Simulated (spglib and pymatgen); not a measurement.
Space group I-43m (No. 217); a = b = c = 7.7595 Å, α = β = γ = 90.00°

```csv
atom,site,symmetry,x,y,z
Sr,6b,-42.m,0.0000,0.0000,0.5000
Ga,8c,.3m,0.1913,0.1913,0.1913
Ir,8c,.3m,0.3719,0.3719,0.3719
```

### Question
Do the factor-group analysis of the Γ-point phonons.

### Answer
Point group -43m, 11 atoms in the primitive cell, 33 modes. Γ = 2A1 + 2E + 3T1 + 6T2. Acoustic: T2. IR active: 5T2. Raman active: 2A1 + 2E + 5T2. Silent: 3T1. (Labels as in phonopy's character tables, standard setting.)

Coordinates from mp-1095369 of the Materials Project (computed, not measured). Analysis: spglib and pymatgen, 0.01 Å.
